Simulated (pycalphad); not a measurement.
Computed with pycalphad from the COST 507 light-alloy database (1999), at 1 atm. The database dates from 1999; later assessments differ in places, in temperatures and in the compounds included. Phase fractions are per mole of atoms. Kinetics are ignored, which matters at the lower temperatures.

Task: Give the equilibrium state of Ti-0.54W (at.%) at 1050 K.

Result: HCP_A3, fraction 0.938, with 0.18 W at.%; BCC_A2, fraction 0.062, with 6.0 W at.%.

Task: Give the equilibrium state of Ti-0.54W (at.%) at 1950 K.

Result: BCC_A2, fraction 0.811, with 0.62 W at.%; LIQUID, fraction 0.189, with 0.21 W at.%.

BCC_A2 is bcc; HCP_A3 is hcp.
